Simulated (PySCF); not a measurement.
Gas-phase reaction: 3 H2BNH2 + 2 B → borazine + B2H6

Computed with PySCF and rigid-rotor harmonic-oscillator thermochemistry at 1 bar. † marks an energy on the PBE0/def2-TZVP geometry and frequencies; other levels use their own. 6-31G* has spherical d functions here. Open shells (unrestricted): B (multiplicity 2); the rest are closed-shell singlets. Spin-orbit splitting is ignored; it lowers the true energy and changes the entropy of B. H2BNH2: computed as isolated molecules; such fragments, hydroxides, amides, oligomers or adducts are transient or little studied in the gas.

HF/6-31G* gives ΔH°(298 K) = -1169 kJ.

Task: What do r2SCAN/def2-TZVP†, BLYP/def2-TZVP†, HF/def2-TZVP† give?

Result: r2SCAN/def2-TZVP†: -1408 kJ; BLYP/def2-TZVP†: -1298 kJ; HF/def2-TZVP†: -1127 kJ. For scale, ΔH°(298 K) is -1169 kJ at this level, -1376 kJ at ωB97M-V/def2-TZVP†, and runs from -1779 to -1127 kJ over the 18 levels computed († marks an energy on the PBE0/def2-TZVP geometry).
